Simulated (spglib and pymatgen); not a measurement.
Space group Pm-3m (No. 221); a = 4.9829 Å, b = 4.9829 Å, c = 4.9829 Å, α = 90.00°, β = 90.00°, γ = 90.00°

```tsv
atom	site	symmetry	x	y	z
Pr	3c	4/mm.m	0.0000	0.5000	0.5000
Sn	1a	m-3m	0.0000	0.0000	0.0000
```

Question: Expand the sites to the full conventional cell.

Answer: 4 atoms, in fractional coordinates:

```csv
atom,x,y,z
Pr,0.0000,0.5000,0.5000
Pr,0.5000,0.0000,0.5000
Pr,0.5000,0.5000,0.0000
Sn,0.0000,0.0000,0.0000
```

Structure: Materials Project mp-571188, relaxed with DFT. Analysis: spglib and pymatgen, 0.01 Å.
